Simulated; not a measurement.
Several starts with the same atoms were relaxed. [Ga(Me)2(NH2)]+. Multiplicity 2 throughout.

Start A:

```xyz
12

Ga     0.1203    -0.0423     0.0534
C     -1.3765    -1.4101    -0.0904
H     -1.0168    -2.3471    -0.5200
H     -2.1887    -1.0394    -0.7188
H     -1.7820    -1.6343     0.8984
C      0.2553     1.7447    -0.9084
H     -0.2101     2.5321    -0.3104
H     -0.2594     1.7090    -1.8716
H      1.2972     2.0261    -1.0805
N      1.4785    -0.4518     1.2062
H      1.5311    -1.2935     1.7623
H      2.1509     0.2067     1.5796
```
Charge +1, spin multiplicity 2.

Method: B3LYP (VWN5)/def2-TZVP, unrestricted.

|  | start | first stationary point | final structure | point group; torsions C2-Ga1-C6-H7, C2-Ga1-N10-H11 (°) | ΔE (kcal/mol) |
|---|---|---|---|---|---|
| A | torsions set: C2-Ga1-C6-H7 = 90 deg, C2-Ga1-N10-H11 = 0 deg | minimum | same bonds | C2v; 120, 90 | 0.0 |
| B | torsions set: C2-Ga1-C6-H7 = -60 deg, C2-Ga1-N10-H11 = 60 deg | minimum | same bonds | C2v; 0, 90 | 0.0 |
| C | torsions set: C2-Ga1-C6-H7 = 0 deg, C2-Ga1-N10-H11 = 90 deg | minimum | same bonds | C2v; 0, 90 | 0.0 |
| D | torsions set: C2-Ga1-C6-H7 = 180 deg, C2-Ga1-N10-H11 = 60 deg | minimum | same bonds | C2v; -120, 90 | 0.0 |
| E | torsions set: C2-Ga1-C6-H7 = 120 deg, C2-Ga1-N10-H11 = -60 deg | minimum | same bonds | C2v; 120, -90 | 0.0 |
| F | reference geometry (rough parent molecule geometry) | minimum | same bonds | C2v; -120, -90 | 0.0 |
| G | flat 2D drawing taken as the geometry | minimum | same bonds | C2v; 120, 90 | 0.0 |

ΔE is the electronic energy of the final structure above the lowest one found. Bonds are judged by distance (1.2 times the sum of covalent radii, 1.32 for bridging hydrogen, 1.5 where pieces are held stiffly; atoms across a flat four-ring of two O, N, S or halogen bridges, and doubly bridged s-block atoms, are not joined). An optimiser finds the nearest stationary point, so a lower structure may exist.
G: The run left the plane of its flat start without a push: numerical noise or an electronic solution of lower symmetry broke it.
